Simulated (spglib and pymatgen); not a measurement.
EuHfO$_{3}$ structure problem

```cif
data_EuHfO3
_chemical_formula_sum 'Eu1 Hf1 O3'
_space_group_name_H-M_alt 'Pm-3m'
_space_group_IT_number 221
_space_group_name_Hall '-P 4 2 3'
_cell_length_a 4.09769
_cell_length_b 4.09769
_cell_length_c 4.09769
_cell_angle_alpha 90.000
_cell_angle_beta 90.000
_cell_angle_gamma 90.000
loop_
_atom_site_label
_atom_site_type_symbol
_atom_site_symmetry_multiplicity
_atom_site_Wyckoff_symbol
_atom_site_fract_x
_atom_site_fract_y
_atom_site_fract_z
_atom_site_occupancy
Eu1 Eu 1 b 0.50000 0.50000 0.50000 1
Hf1 Hf 1 a 0.00000 0.00000 0.00000 1
O1 O 3 d 0.00000 0.00000 0.50000 1
```

With the formal charges Eu +2, Hf +4, O -2, give the electrostatic site potentials and the Ewald energy per formula unit.

Ewald energy -173.98 eV per EuHfO3 (-16787 kJ/mol). Potentials: Eu (1b) -18.93 V, Hf (1a) -43.50 V, O (3d) 22.69 V (zero of potential: the cell average). This is the point-charge term alone, without repulsion, polarisation or covalency.

Coordinates from mp-753781 of the Materials Project (computed, not measured). Worked out with spglib and pymatgen to 0.01 Å.
